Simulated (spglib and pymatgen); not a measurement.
**Na6ZnSn2 structure problem**

This cell was written in a non-standard basis with a shifted origin.

```yaml
crystal:
  lattice:
    - [4.55509, 0.13522, -10.57099]
    - [-0.64759, 0.94113, 14.57162]
    - [5.78427, -3.52355, -6.38355]
  atoms:
    - { symbol: Na, position: [0.54693, 0.79908, 0.05331] }
    - { symbol: Na, position: [0.54693, 0.15349, 0.54140] }
    - { symbol: Na, position: [0.54693, 0.33194, 0.06301] }
    - { symbol: Na, position: [0.54693, 0.45118, 0.52159] }
    - { symbol: Na, position: [0.54693, 0.91832, 0.51189] }
    - { symbol: Na, position: [0.54693, 0.09677, 0.03350] }
    - { symbol: Sn, position: [0.54693, 0.47882, 0.89138] }
    - { symbol: Sn, position: [0.54693, 0.77144, 0.68352] }
    - { symbol: Zn, position: [0.54693, 0.62513, 0.28745] }
```

Question: Reduce this cell to its standard setting and name the space group.

Answer: Monoclinic, point group 2/m, Pearson symbol mS18; the primitive cell holds 9 atoms. Sites, in one of the equivalent choices of origin:

Space group C2/m (No. 12); a = 10.0049 Å, b = 5.4433 Å, c = 9.3071 Å, α = γ = 90.00°, β = 98.31°

```
atom  site  symmetry       x       y       z
----  ----  --------  ------  ------  ------
Na      4i         m  0.4716  0.0000  0.2744
Na      4i         m  0.1740  0.0000  0.5919
Na      4i         m  0.2068  0.5000  0.0687
Zn      2a       2/m  0.0000  0.0000  0.0000
Sn      4i         m  0.1463  0.0000  0.2498
```

The structure is the DFT-relaxed one (GGA, GGA+U or r2SCAN) of Materials Project entry mp-568866. (spglib and pymatgen; tolerance 0.01 Å.)
